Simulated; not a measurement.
# ZnIr in the L11 ordering: lattice stability ahead of a resistivity run, part 2 of 2

The plan: relax ZnIr in the L11 ordering, check its phonons, and, if the lattice is stable, compute its Eliashberg function and ρ(T).

DFT PBEsol, scalar-relativistic, plane waves, PAW.

So far. Step 3 (Relaxing cell and atoms): The largest force is now zero by symmetry and the largest stress component 2.4e-5 GPa. Step 4 (Relaxing tightly for phonons): The largest force is now zero by symmetry and the largest stress component 1.3e-4 GPa, small enough for phonons. The relaxed cell has a = 2.766, c = 12.408 Å (conventional setting).

The structure was built from a prototype and need not be the compound's stable phase.

### Step 5. Phonons: q 2×2×2, k 6×6×6

Before any scattering is computed, the phonons show whether the structure is a minimum.

Input file input.yaml:

```yaml
crystal:
  lattice:
    - [3.6918737011, 1.7359768553, 1.7359768553]
    - [1.7359768553, 3.6918737011, 1.7359768553]
    - [1.7359768553, 1.7359768553, 3.6918737011]
  atoms:
    - { symbol: Ir, position: [0.0, 0.0, 0.0] }
    - { symbol: Zn, position: [0.5, 0.5, 0.5] }
kpoints:
  mp_grid: { grid: [6, 6, 6] }
hamiltonian:
  xc: pbesol
scf:
  occupations: { method: methfessel_paxton, width: 0.2 }
output:
  eigenvalues: true
phonons:
  method: dfpt
  qmesh: [2, 2, 2]
  temperatures: { t_max: 1000, t_step: 50 }
  qpath:
    path:
      - [[0.0, 0.0, 0.0], [0.5, 0.5, 0.5], [0.80848596, 0.19151404, 0.5]]
      - [[0.5, -0.19151404, 0.19151404], [0.5, 0.0, 0.0], [0.0, 0.0, 0.0], [0.34575702, -0.34575702, 0.0]]
      - [[0.65424298, 0.0, 0.34575702], [0.5, 0.0, 0.5], [0.0, 0.0, 0.0]]
    npoints: 10
```

Command:

```console
> dft run input.yaml --threads 4 --pin off --max-ram 8192MiB --backend cpu --events-out ev --progress --plain --runs-dir out
```

Numbers of over 12 decimals in the logs are rounded to 6 here.

Output:

```text
[...]
Crystal: 2 atoms, lattice volume = 27.405 Å³
Basis set: ecut = 420 eV, 535 PW (Γ), exchange–correlation on 60×60×60 points (8 copies of the dense FFT grid, shifted against one another)
Bands: 19, of which v1, the nominal top of the filled ones, is band 15 counted from 1 (14 counted from 0)
Symmetry: 12 space group operations
k-points: 32 of 216
[...]
SCF iter   1: F=—  HF=-15080.151290 eV  |F-HF|=—  |Δ(HF+E_count)|=         —  Δρ=6.31e-3  dr2=6.92e-3  ethr=1.77e-3  ⟨swp⟩=4.8  Hψ=2495  notcnv=0
[...]
SCF iter   8: F=-15080.150077 eV  HF=-15080.150077 eV  |F-HF|=7.28e-12  |Δ(HF+E_count)|=  1.42e-10  S|Δr|=    0.00e0  Δρ=2.20e-7  dr2=5.89e-12  ethr=1.00e-12  ⟨swp⟩=4.9  Hψ=3140  notcnv=0
SCF 1 converged in 8 iterations: F = -15080.150077 eV  dr2 = 5.89e-12
[...]
phonons: the bands overlap, so this run is a metal and interpolates without the dipole-dipole term. If the crystal is really an insulator or semiconductor, its LO-TO splitting is missing
NSCF: frozen V_eff on 32 k-points
[...]
DFPT response loops at q = (0, 0, 0) (fractional): preconditioner auto → Kerker (q_TF=auto, 2.754 Å⁻¹) (partly filled bands, converged f_vac=0.000); β = 1.00, the filter's whole step (`scf.mixing.beta` (0.50) is not read by the response loops under this deck's `scf.mixing.preconditioner`; to damp them name `kerker` or `kerker_dos`, under which they read `scf.mixing.beta`, and type it under 1.00, their step now; both keys bind the ground state too); Broyden in place of MSR1
[...]
SCF converged after 8 iterations
Stability not checked: this state was not tested for a lower state beside it, because cold or Methfessel-Paxton smearing, or corrected tetrahedra, fill the levels in a way that the test cannot read (fill_not_monotonic; see scf.lower_state_search)
Free energy (F): -15080.150077 eV
[...]
Internal energy: -15080.147325 eV  (E = F + TS)
E sigma→0 (E₀):  -15080.149389 eV
Entropy (-TS):   -0.002752 eV (-1.376 meV/atom)
Fermi energy:    18.924221 eV
Step filling:    the computed levels leave a gap of 0.0095 eV = 0.0 smearing widths at the electron count; against every level under it full and every level over it empty, smearing changes F+E_penalty+E_count by -0.153 meV and its σ→0 estimate by +0.535 meV
[...]
--- Band table (eV; the first three rows and the last of 32) ---
  k-point 0: bands = [... 11 lower, 16.3802, 16.3802, 18.1230, 18.9087, 18.9087, 24.6417, 33.1012, 34.4530]
  k-point 1: bands = [... 11 lower, 15.8110, 16.2913, 17.1557, 18.5637, 21.1538, 24.9802, 30.1978, 33.5651]
  k-point 2: bands = [... 11 lower, 15.0447, 16.9458, 17.8924, 19.0944, 22.3278, 25.0846, 27.2126, 31.1837]
  k-point 31: bands = [... 11 lower, 15.5119, 16.1819, 16.1819, 18.6728, 18.6728, 30.6866, 33.5713, 34.5707]
--- Phonons (Γ-DFPT): 2 representative perturbations + reference (Σ response iterations 6) ---
  ASR residual: 3.467e-5 → 0.000e0 eV/Å²; symmetrization residual: 7.229e-6 eV/Å²
  ASR residual per site (eV/Å²): 3.47e-5 2.72e-5
  Γ frequencies (cm⁻¹): 0.00 0.00 0.00 125.67 125.67 253.35
--- Phonons (arbitrary-q DFPT): 4 irreducible q on the 2×2×2 mesh ---
  q = [0.0000, 0.0000, 0.0000] (star 1, of the zone-centre solve; hermiticity 2.52e-6, symmetrization 1.57e-12): -0.00 0.00 0.00 125.67 125.67 253.35
  q = [0.0000, 0.0000, -0.5000] (star 3, 4 solved perturbations in 360 linear systems a pass and spin channel, the states on 112 of 216 k-point pairs; hermiticity 2.60e-7, symmetrization 3.38e-13): -111.68 93.51 112.72 142.23 199.81 227.35
[...]
q = [-0.5000, -0.5000, -0.5000] (star 1, 2 solved perturbations on 68 of 216 k-point pairs; hermiticity 3.81e-13, symmetrization 1.57e-12): 58.62 58.62 120.76 120.76 140.88 241.46
  sum rule: each row above includes the acoustic sum rule's correction from the zone centre's row sums; it moved no ω² by more than (0.45 cm⁻¹)²
  mesh force constants: q→R imaginary residual 3.42e-17; ASR residual 3.467e-5 → 0.000e0 eV/Å²; symmetrization residual 5.329e-15 eV/Å²
  interpolated dispersion: 73 rows × 6 modes
  density of states and harmonic sums: on the 26×26×26 q-mesh, interpolated from the force constants of a 2×2×2 supercell (no non-analytic term)
  largest difference from the sums on the solved wave vectors: F 5.05e-2 eV, S 6.28e-5 and C_V 1.68e-5 eV/K
  zero-point energy: 0.044715 eV/cell   skipped modes (ω ≤ 0): 1593, of them read as no rigid motion or as one in doubt: 1590 (9.818e-1 modes/cell left out, lowest -130.15 cm⁻¹)   left out of the sums: 1.64e-1 of the cell's modes: C_V's classical limit lies that fraction below 3 k_B per atom; for a crystal, a wire or a layer, F and S can be off by more, and a phonons.interpolated_qmesh denser along its periods is the remedy for the sampling
```

Run time: 12 s. Hardware: 4 threads of Intel Xeon 6975P-C (Granite Rapids), shared host; peak memory 0.65 GiB.

Numbers from this step:

| Item | Value |
| --- | --- |
| share of imaginary modes in the plain interpolation between solved wavevectors | 0.1643 |
| highest frequency, solved or plainly interpolated | 253.4 cm⁻¹ |

Solved on the 2×2×2 mesh alone; all other wavevectors are interpolated. Phonon branches along the path, in cm⁻¹:

```
     point  branch 1  branch 2  branch 3  branch 4  branch 5  branch 6
         Γ         0         0         0       126       126       253
   halfway        41        41        96       123       123       249
         T        59        59       121       121       141       242
   halfway       -86        78       107       136       180       236
        H2       -83        33        81       171       193       230
jump to H0       -83        33        81       171       193       230
   halfway       -89        73        83       165       192       229
         L      -112        94       113       142       200       227
   halfway       -70        64        80       134       163       241
         Γ         0         0         0       126       126       253
   halfway       -69        32        90       144       170       238
        S0       -74        14        78       176       190       230
jump to S2       -74        14        78       176       190       230
   halfway      -116        75        76       159       204       231
         F      -130        75        83       154       209       232
   halfway       -80        58        78       142       165       242
         Γ         0         0         0       126       126       253
```

The phonon branches as a text plot (rows in cm⁻¹; labels by their first letter):

```
    245 |**********               ***********              ******
    229 |          ***************           **************
    213 |                                            ****
    197 |            ***   *****                   **    **
    181 |          **   ***     **           ******        *
    166 |        **    *  **      *         *  **  **       *
    150 |      **   ***     ***    *      *****      *********
    134 |*   **  ***           *************                 ****
    118 | *********          **
    102 |  *       ***      *  **            ***
     86 |          ** *************        **   **   ********
     70 |       ***  **          ***      *       ********** **
     54 | * ****       *  *        **              *        ** *
     38 |  *                        **   *  ****              *
     22 |**     *                    ** ****                   **
      6 |*                             **       * *             *
    -10 |                             *  *                      *
    -26 |               *            *                         *
    -42 |        *       *          *     *      *            *
    -58 |                          *       *     *           *
    -74 |         *     * *       *         ***** *         *
    -90 |          **  *   *    **                 *       *
   -106 |            **     ****                    *     *
   -122 |                                            *****
         Γ    T        H|H    L        Γ         S|S   F        Γ
```

Lowest modes at the softest wavevector of the mesh. Modes at q = (0.000, 0.500, 0.500), with each element's share of the kinetic energy (negative means imaginary):

```
mode  frequency (cm⁻¹)  Ir %  Zn %
   1            -130.1    89    11
   2              75.3    84    16
   3              82.8    65    35
   4             154.3    35    65
   5             209.0    14    86
   6             232.0    12    88
```

Displacements in mode 1 (-130.1 cm⁻¹), the largest set to 1, in the home cell:
```
Ir1  1.00 -0.37 -0.37
Zn2 -0.26 -0.45 -0.45
```

Displacements in mode 3 (82.8 cm⁻¹), the largest set to 1, in the home cell:
```
Ir1  0.00 -0.80  0.80
Zn2  0.00  1.00 -1.00
```

Among the solved wavevectors the lowest mode, translations apart, is -130 cm⁻¹, imaginary.

### Step 6. Phonons by linear response: q 3×3×3, k 9×9×9

An imaginary mode on so few k-points may come from the sampling, so the phonons are repeated with another q and k mesh.

Edit input.yaml of step 5 so:

```diff
@@ -9,3 +9,3 @@
 kpoints:
-  mp_grid: { grid: [6, 6, 6] }
+  mp_grid: { grid: [9, 9, 9] }
 hamiltonian:
@@ -18,3 +18,3 @@
   method: dfpt
-  qmesh: [2, 2, 2]
+  qmesh: [3, 3, 3]
   temperatures: { t_max: 1000, t_step: 50 }
```

Output:

```text
[...]
Crystal: 2 atoms, lattice volume = 27.405 Å³
Basis set: ecut = 420 eV, 535 PW (Γ), exchange–correlation on 60×60×60 points (8 copies of the dense FFT grid, shifted against one another)
Bands: 19, of which v1, the nominal top of the filled ones, is band 15 counted from 1 (14 counted from 0)
Symmetry: 12 space group operations
k-points: 85 of 729
[...]
SCF iter   1: F=—  HF=-15080.204219 eV  |F-HF|=—  |Δ(HF+E_count)|=         —  Δρ=5.92e-3  dr2=5.65e-3  ethr=1.77e-3  ⟨swp⟩=4.9  Hψ=6617  notcnv=0
[...]
SCF iter   8: F=-15080.203487 eV  HF=-15080.203487 eV  |F-HF|=5.46e-12  |Δ(HF+E_count)|=  2.51e-10  S|Δr|=    0.00e0  Δρ=2.07e-7  dr2=7.03e-12  ethr=1.00e-12  ⟨swp⟩=5.2  Hψ=8627  notcnv=0
SCF 1 converged in 8 iterations: F = -15080.203487 eV  dr2 = 7.03e-12
[...]
SCF converged after 8 iterations
[...]
Free energy (F): -15080.203487 eV
[...]
Internal energy: -15080.200613 eV  (E = F + TS)
E sigma→0 (E₀):  -15080.202768 eV
Entropy (-TS):   -0.002874 eV (-1.437 meV/atom)
Fermi energy:    18.911577 eV
[...]
--- Band table (eV; the first three rows and the last of 85) ---
  k-point 0: bands = [... 11 lower, 16.3935, 16.3935, 18.1171, 18.8996, 18.8996, 24.6337, 33.1076, 34.4509]
  k-point 1: bands = [... 11 lower, 16.0729, 16.7444, 16.8937, 18.7371, 20.3376, 24.7498, 32.0657, 33.8360]
  k-point 2: bands = [... 11 lower, 15.6736, 15.9556, 17.7343, 18.3343, 21.7777, 25.4173, 28.3284, 33.1012]
  k-point 84: bands = [... 11 lower, 15.7608, 15.9531, 16.5631, 18.5524, 18.5782, 31.1929, 32.1600, 34.2214]
[...]
ASR residual: 2.618e-5 → 0.000e0 eV/Å²; symmetrization residual: 8.750e-6 eV/Å²
  ASR residual per site (eV/Å²): 1.63e-5 2.62e-5
  Γ frequencies (cm⁻¹): 0.00 0.00 0.00 127.86 127.86 254.88
--- Phonons (arbitrary-q DFPT): 6 irreducible q on the 3×3×3 mesh ---
[...]
interpolated dispersion: 73 rows × 6 modes
[...]
```

Elapsed: 1.8 min, on 4 threads; peak memory 1.3 GiB; 7 min of CPU time.

This step gave:

| Quantity | Value |
| --- | --- |
| share of imaginary modes in the plain interpolation between solved wavevectors | 0.0023 |
| highest frequency, solved or plainly interpolated | 254.9 cm⁻¹ |

Solved on the 3×3×3 mesh alone; all other wavevectors are interpolated. Phonon branches along the path, in cm⁻¹:

```
     point  branch 1  branch 2  branch 3  branch 4  branch 5  branch 6
         Γ         0         0         0       128       128       255
   halfway        41        41        93       125       125       251
         T        60        60       122       122       141       243
   halfway        88        99       112       140       184       243
        H2        -5        29        88       177       191       227
jump to H0        -5        29        88       177       191       227
   halfway        60        89       102       165       197       225
         L        98       105       141       142       205       227
   halfway        73        92       133       141       166       241
         Γ         0         0         0       128       128       255
   halfway        63        94       134       150       175       237
        S0       -16        31        87       179       189       226
jump to S2       -16        31        87       179       189       226
   halfway        49        65        79       157       206       234
         F        64        65        92       150       213       240
   halfway        58        77       127       145       173       244
         Γ         0         0         0       128       128       255
```

The phonon branches as a text plot (rows in cm⁻¹; labels by their first letter):

```
    249 |****     *                ********                 *****
    238 |    ***** ****         ***        ****      *******
    227 |              *********               ******
    215 |                                             ***
    204 |                  ****                     **   **
    192 |           ***** *    **              *****       *
    181 |          *    **       *           **  **
    170 |         *    *  *       *         *   *  *        *
    158 |       **   **    **      *       * ***    **       *
    147 |      *    *        *****  *     ***         ******* *
    136 |    **   **         **  *****  *** *                ***
    124 |*********          *         ***  * **            ***  *
    113 |       *****      *       *      *    *          *
    102 |         ** *      ******                      **    *
     90 |  *     ***********    * * *      ********   **
     79 |       **  *     * *    * *     **        ***    ***
     68 |      *     **    *      * **      ***      ******  * *
     56 | * ***       *            *     * *   * *  **     ****
     45 |  *           * **         **  * *         *         **
     34 |              **            ** **      * **           **
     22 |**                           * *          *            *
     11 |*               *            *                         *
      0 |                              *
    -12 |               *                        **
         Γ    T        H|H    L        Γ         S|S   F        Γ
```

Lowest modes at the softest wavevector of the mesh. Modes at q = (0.333, 0.000, -0.333), with each element's share of the kinetic energy (negative means imaginary):

```
mode  frequency (cm⁻¹)  Ir %  Zn %
   1             -21.9    89    11
   2              38.8    97     3
   3              87.9    92     8
   4             182.7     3    97
   5             185.5    12    88
   6             225.3     6    94
```

Displacements in mode 1 (-21.9 cm⁻¹), the largest set to 1, in the home cell:
```
Ir1 -0.68  1.00 -0.68
Zn2 -0.58  0.11 -0.58
```

Displacements in mode 3 (87.9 cm⁻¹), the largest set to 1, in the home cell:
```
Ir1  0.66  1.00  0.66
Zn2  0.22 -0.61  0.22
```

Phonopy on the run's constants, 21x21x21 mesh, Gaussian sigma 2.2 cm⁻¹. Modes against wavenumber; read off at these points; values in 1/cm⁻¹/cell:

```
wavenumber (cm⁻¹)       Ir       Zn
            -30.0        0        0
            -20.0   4.4e-4   5.0e-5
            -10.0  0.00101   1.2e-4
              0.0   8.8e-5   1.6e-5
             10.0   6.2e-4   8.2e-5
             20.0  0.00176   2.7e-4
             30.0  0.00407   6.2e-4
             40.0  0.00727  0.00121
             50.0  0.00983  0.00190
             60.0   0.0186  0.00395
             70.0   0.0273  0.00661
             80.0   0.0344  0.00858
             88.7   0.0562  0.00951
             90.0   0.0558  0.00915
            100.0   0.0391  0.00539
            110.0   0.0243  0.00374
            120.0   0.0144  0.00323
            130.0   0.0142   0.0120
            140.0   0.0111   0.0193
            150.0   0.0114   0.0378
            160.0  0.00282   0.0182
            170.0  0.00182   0.0136
            180.0  0.00152   0.0104
            190.0  0.00236   0.0209
            200.0  0.00320   0.0277
            210.0  0.00151  0.00932
            220.0   3.9e-5   6.6e-4
            230.0  0.00340   0.0354
            240.0  0.00781   0.0387
            241.9  0.00782   0.0410
            250.0  0.00224  0.00991
            260.0   1.1e-5   4.2e-5
            270.0        0        0
```

No LO-TO term; unit eigenvectors of the mass-weighted matrix. Modes at Γ, with each element's share of the kinetic energy:

```
mode  frequency (cm⁻¹)  symmetry  Ir %  Zn %
   1               0.0   unnamed    75    25
   2               0.0   unnamed    75    25
   3               0.0   unnamed    75    25
   4             127.9        Eu    25    75
   5             127.9        Eu    25    75
   6             254.9       A2u    25    75
```

Displacements in mode 5 (127.9 cm⁻¹), the largest set to 1:
```
Ir1  0.25  0.09 -0.34
Zn2 -0.73 -0.27  1.00
```

Displacements in mode 6 (254.9 cm⁻¹), the largest set to 1:
```
Ir1 -0.34 -0.34 -0.34
Zn2  1.00  1.00  1.00
```

Among the solved wavevectors the lowest mode, translations apart, is -21.9 cm⁻¹, imaginary.

### Step 7. Results

| Property | Result |
| --- | --- |
| phonon run of the rows without a label of their own | PBEsol, q 3×3×3, k 9×9×9 |
| softest mode on the q mesh | -21.9 cm⁻¹ at q = (0.333, 0, -0.333) |
| highest frequency, solved or plainly interpolated | 255 cm⁻¹ |

The lattice is dynamically unstable at this level: a mode at q = (0.333, 0, -0.333) is imaginary, 21.9i cm⁻¹, so no harmonic coupling constant or resistivity is defined for this structure. These meshes are coarse, and single modes of a metal can move by tens of cm⁻¹ with the k mesh. The coarser mesh found an imaginary mode at another wavevector, which this mesh lacks. Spin–orbit coupling, left out here, matters for Ir. The structure was built by hand as an ordered model, and its stability against other phases was not tested.

[Logs are printed without paths, hosts, clocks, repeated set-up lines and the standing remarks that a program may print on its own settings, such as how far it seeks lower states.]

[Hosts, paths, dates, database ids (printed as entryN), source tags and the programs' standing remarks are cut or masked in the printed files.]
